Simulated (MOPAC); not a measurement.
A run for MOPAC: PM7 on AlF-, 2S+1 = 2, a spin state set in the input, which need not be the lowest, a point of a bond scan (R = 1.837 Å). Charge -1.

```
PM7 1SCF PRECISE CHARGE=-1 UHF MS=0.5 THREADS=1
AlF

F      0.00000000 1     0.00000000 1     0.00000000 1
Al     0.00000000 1     0.00000000 1     1.83687100 1
```

Output:

```
*******************************************************************************
 **                                                                           **
 **                              MOPAC v23.2.5                                **
 **                                                                           **
 *******************************************************************************
 ** MOPAC's Digital Object Identifier: https://doi.org/10.5281/zenodo.6511958 **
 **                                                                           **
 ** Please cite the open-source release paper for use of this MOPAC version:  **
 ** J. E. Moussa and J. J. P. Stewart (2026)                                  **
 ** MOPAC: An open-source semiempirical molecular orbital program             **
 ** J. Open Source Softw., 11(119), 8025, https://doi.org/10.21105/joss.08025 **
 *******************************************************************************

                              PM7 CALCULATION RESULTS

 *******************************************************************************
 *  PM7        - The PM7 Hamiltonian to be used
 *  UHF        - UNRESTRICTED HARTREE-FOCK CALCULATION
 *
 *
 *
 *                 CHARGE ON SYSTEM = -1
 *
 *
 *
 *  MS=        - IN MECI, MAGNETIC COMPONENT OF SPIN =  0.5
 *  PRECISE    - TIGHTER CRITERIA TO BE USED
 *  1SCF       - DO 1 SCF AND THEN STOP
 *  THREADS=1  - MULTI-THREADING NOT USED
 *  T=         - A TIME OF 172800.0 SECONDS REQUESTED
 *  DUMP=N     - RESTART FILE WRITTEN EVERY 7200.0 SECONDS REQUESTED
 *******************************************************************************
PM7 1SCF PRECISE CHARGE=-1 UHF MS=0.5 THREADS=1
 AlF

   ATOM   CHEMICAL          X               Y               Z
  NUMBER   SYMBOL      (ANGSTROMS)     (ANGSTROMS)     (ANGSTROMS)

     1       F          0.00000000  *   0.00000000  *   0.00000000  *
     2      Al          0.00000000  *   0.00000000  *   1.83687100  *



          CARTESIAN COORDINATES

    NO.       ATOM           X           Y           Z

     1         F          0.0000      0.0000      0.0000
     2        Al          0.0000      0.0000      1.8369

 General Reference for PM7:
 "Optimization of Parameters for Semiempirical Methods VI: More Modifications to the
 NDDO Approximations and Re-optimization of Parameters", J. J. P. Stewart, J. Mol. Mod., 1:32, 19 (2013)
 https://link.springer.com/article/10.1007/s00894-012-1667-x

           Empirical Formula: F Al  =     2 atoms



      MOLECULAR POINT GROUP   :   C*v


          UHF CALCULATION, NO. OF ALPHA ELECTRONS =    6
                           NO. OF BETA  ELECTRONS =    5

 -------------------------------------------------------------------------------
 PM7 1SCF PRECISE CHARGE=-1 UHF MS=0.5 THREADS=1
 AlF



     1SCF WAS SPECIFIED, SO BFGS WAS NOT USED
     SCF FIELD WAS ACHIEVED


                              PM7 CALCULATION
                                                       MOPAC v23.2.5 Linux




          FINAL HEAT OF FORMATION =        -82.79893 KCAL/MOL =    -346.43074 KJ/MOL


          COSMO AREA              =         81.58 SQUARE ANGSTROMS
          COSMO VOLUME            =         67.18 CUBIC ANGSTROMS

          IONIZATION POTENTIAL    =          6.167695 EV
          ALPHA SOMO LUMO (EV)    =         -6.936  1.016
          BETA  SOMO LUMO (EV)    =         -6.168 -1.143
          NO. OF ALPHA ELECTRONS  =          6
          NO. OF BETA  ELECTRONS  =          5
          MOLECULAR WEIGHT        =         45.9799         POINT GROUP:  C*v

          MOLECULAR DIMENSIONS (Angstroms)

            Atom       Atom       Distance
           Al     2    F     1     1.83687
           Al     2    F     1     0.00000
            F     1   Al     2     0.00000


          SCF CALCULATIONS        =          1





   ATOM   CHEMICAL          X               Y               Z
  NUMBER   SYMBOL      (ANGSTROMS)     (ANGSTROMS)     (ANGSTROMS)

     1       F          0.00000000  *   0.00000000  *   0.00000000  *
     2      Al          0.00000000  *   0.00000000  *   1.83687100  *

                             CARTESIAN COORDINATES

   1    F        0.000000000     0.000000000     0.000000000
   2   Al        0.000000000     0.000000000     1.836871000


           Empirical Formula: F Al  =     2 atoms



      MOLECULAR POINT GROUP   :   C*v


          ALPHA EIGENVALUES
 -39.15016 -12.73891 -12.65186 -10.73477  -8.26178  -6.93632   1.01590   4.47459
  24.48443  24.86899  24.96700  25.15348  26.14127


           BETA EIGENVALUES
 -39.20545 -12.67109 -12.27626 -10.59335  -6.16769  -1.14327   1.35884   5.31029
  25.33300  25.42389  25.80512  25.81536  26.37401


              NET ATOMIC CHARGES AND DIPOLE CONTRIBUTIONS

  ATOM NO.   TYPE          CHARGE      No. of ELECS.   s-Pop       p-Pop       d-Pop
    1          F           0.442047        6.5580     1.96777     4.59018
    2         Al          -1.442047        4.4420     0.06709     4.28839     0.08656
 DIPOLE           X         Y         Z       TOTAL
 POINT-CHG.     0.000     0.000    -7.546     7.546
 HYBRID         0.000     0.000     3.753     3.753
 SUM            0.000     0.000    -3.793     3.793


          ATOMIC ORBITAL ELECTRON POPULATIONS

     Atom    s        px        py        pz      x^2-y^2     xz        z^2       yz        xy
    1  F   1.96777   1.97948   1.90541   0.70529
    2 Al   0.06709   1.99989   1.07157   1.21693   0.00001   0.02063   0.04290   0.02302   0.00000


                    (SZ)    =    0.500000
                    (S**2)  =    0.761759


          ATOMIC ORBITAL SPIN POPULATIONS

    Atom   Total    s     px     py     pz   x^2-y^2  xz     z^2    yz     xy
         Atomic
    1  F -0.0160  0.002 -0.000  0.073 -0.091
    2 Al  1.0160 -0.009 -0.000  0.928  0.103 -0.000  0.000 -0.005 -0.001 -0.000

 **********************
 *                    *
 * JOB ENDED NORMALLY *
 *                    *
 **********************




 == MOPAC DONE ==
```

The run finished.

Cost: roughly 0.020 core-seconds.
